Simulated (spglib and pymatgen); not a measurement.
# NiHg$_{4}$ in Im-3m

Space group Im-3m (No. 229); a = b = c = 6.094 Å, α = β = γ = 90.00°

| atom | site | symmetry | x | y | z |
|---|---|---|---|---|---|
| Ni | 2a | m-3m | 0.0000 | 0.0000 | 0.0000 |
| Hg | 8c | .-3m | 0.2500 | 0.2500 | 0.2500 |

Task: Generate every atomic position in the conventional cell.

Result: 10 atoms, in fractional coordinates:

```csv
atom,x,y,z
Ni,0.0000,0.0000,0.0000
Ni,0.5000,0.5000,0.5000
Hg,0.2500,0.2500,0.2500
Hg,0.2500,0.2500,0.7500
Hg,0.2500,0.7500,0.2500
Hg,0.2500,0.7500,0.7500
Hg,0.7500,0.2500,0.2500
Hg,0.7500,0.2500,0.7500
Hg,0.7500,0.7500,0.2500
Hg,0.7500,0.7500,0.7500
```

The structure is the DFT-relaxed one (GGA, GGA+U or r2SCAN) of Materials Project entry mp-570835. Analysis: spglib and pymatgen, 0.01 Å.
